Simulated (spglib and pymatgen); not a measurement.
```cif
data_Mn24Tm2
_chemical_formula_sum 'Tm2 Mn24'
_space_group_name_H-M_alt 'I4/mmm'
_space_group_IT_number 139
_space_group_name_Hall '-I 4 2'
_cell_length_a 8.29577
_cell_length_b 8.29577
_cell_length_c 4.62506
_cell_angle_alpha 90.000
_cell_angle_beta 90.000
_cell_angle_gamma 90.000
loop_
_atom_site_label
_atom_site_type_symbol
_atom_site_symmetry_multiplicity
_atom_site_Wyckoff_symbol
_atom_site_fract_x
_atom_site_fract_y
_atom_site_fract_z
_atom_site_occupancy
Tm1 Tm 2 a 0.00000 0.00000 0.00000 1
Mn1 Mn 8 f 0.25000 0.25000 0.25000 1
Mn2 Mn 8 i 0.00000 0.36157 0.00000 1
Mn3 Mn 8 j 0.00000 0.22612 0.50000 1
```

Question: What layers does a cut along (101) meet, and what is the surface unit cell?

Answer: Surface mesh 6.305 Å × 6.305 Å, angle 97.7°, area 39.40 Å². The stacking repeats (up to a lateral shift) every 4.040 Å. Layers (atoms within 0.1 Å grouped), per mesh:

```
layer  height (Å)   atoms  gap to next (Å)
-----  ----------  ------  ---------------
1            0.00  Mn4 Tm             1.11
2            1.11      Mn             0.35
3            1.46      Mn             0.56
4            2.02     Mn4             0.56
5            2.58      Mn             0.35
6            2.93      Mn             1.11
```

Coordinates from mp-980811 of the Materials Project (computed, not measured). Analysis: spglib and pymatgen, 0.01 Å.
